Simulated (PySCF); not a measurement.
Gas-phase reaction: 2 H2SiO + 2 F + H → SiF2(OH)2 + SiH3

Computed with PySCF and rigid-rotor harmonic-oscillator thermochemistry at 1 bar. † marks an energy on the PBE0/def2-TZVP geometry and frequencies; other levels use their own. CCSD(T) freezes the core. 6-31G* has spherical d functions here. Open shells (unrestricted): F (multiplicity 2, electronic degeneracy 6), H (multiplicity 2), SiH3 (multiplicity 2); the rest are closed-shell singlets. Spin-orbit splitting is ignored; it lowers the true energy and changes the entropy of F. B3LYP is the form with VWN-RPA correlation. No R ln 2 is added for the mirror-image form of SiF2(OH)2. H2SiO, SiF2(OH)2: computed as isolated molecules; such fragments, hydroxides, amides, oligomers or adducts are transient or little studied in the gas. CCSD(T) isn't extrapolated to the basis-set limit; its ΔH°(298 K) is -1356.2 kJ in def2-SVP and -1434.0 kJ in def2-TZVPP. The harmonic model lacks anharmonicity and excited electronic states, which grow with temperature; levels with a mode under 35 cm⁻¹ are left out. Internal rotation in SiF2(OH)2 is treated as a harmonic vibration of one conformer, which makes the entropy rough. Warning, large T1 diagnostic: H2SiO (CCSD(T)/def2-SVP†).

ΔH° and ΔS° at 298 K: B3LYP/6-31G* -1393 kJ, -362 J/K; B3LYP/def2-TZVP† -1410 kJ, -364 J/K; BLYP/def2-TZVP† -1374 kJ, -364 J/K; CCSD(T)/def2-SVP† -1356 kJ, -364 J/K.

With the heat capacities included, give log10 K (1 bar) at 500, 800, 1000, 1400, 1800 K from B3LYP/6-31G*, B3LYP/def2-TZVP†, BLYP/def2-TZVP†, CCSD(T)/def2-SVP†.


| T (K) | B3LYP/6-31G* | B3LYP/def2-TZVP† | BLYP/def2-TZVP† | CCSD(T)/def2-SVP† |
|---|---|---|---|---|
| 500 | 126.5 | 128.3 | 124.5 | 122.6 |
| 800 | 71.9 | 73.0 | 70.6 | 69.5 |
| 1000 | 53.7 | 54.5 | 52.6 | 51.7 |
| 1400 | 32.9 | 33.5 | 32.1 | 31.5 |
| 1800 | 21.4 | 21.8 | 20.7 | 20.2 |
